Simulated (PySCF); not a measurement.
Gas-phase reaction: WCl6 + 2 O → WO2Cl2 + 2 Cl2

Computed with PySCF and rigid-rotor harmonic-oscillator thermochemistry at 1 bar. † marks an energy on the PBE0/def2-TZVP geometry and frequencies; other levels use their own. CCSD(T) freezes the core. Open shells (unrestricted): O (multiplicity 3); the rest are closed-shell singlets. Spin-orbit splitting is ignored; it lowers the true energy and changes the entropy of O. W: scalar-relativistic def2 core potential, no spin-orbit coupling. CCSD(T) isn't extrapolated to the basis-set limit. Warning, large T1 diagnostic: WCl6, WO2Cl2 (CCSD(T)/def2-SVP†).

| level | ΔH°(298 K), kJ |
|---|---|
| CCSD(T)/def2-SVP† | -535 |
| PBE/def2-SVP | ? |
| PBE/def2-TZVP† | ? |
| PBE0/def2-QZVP† | ? |
| PBE0/def2-SVP† | -548 |
| r2SCAN/def2-TZVP† | -588 |
| LDA/def2-TZVP† | -773 |
| ωB97M-V/def2-TZVP† | -635 |
| ωB97X-V/def2-TZVP† | ? |

Task: What belongs in the gaps?

Result: 
- PBE/def2-SVP, ΔH°(298 K), kJ: -639
- PBE/def2-TZVP†, ΔH°(298 K), kJ: -689
- PBE0/def2-QZVP†, ΔH°(298 K), kJ: -615
- ωB97X-V/def2-TZVP†, ΔH°(298 K), kJ: -648
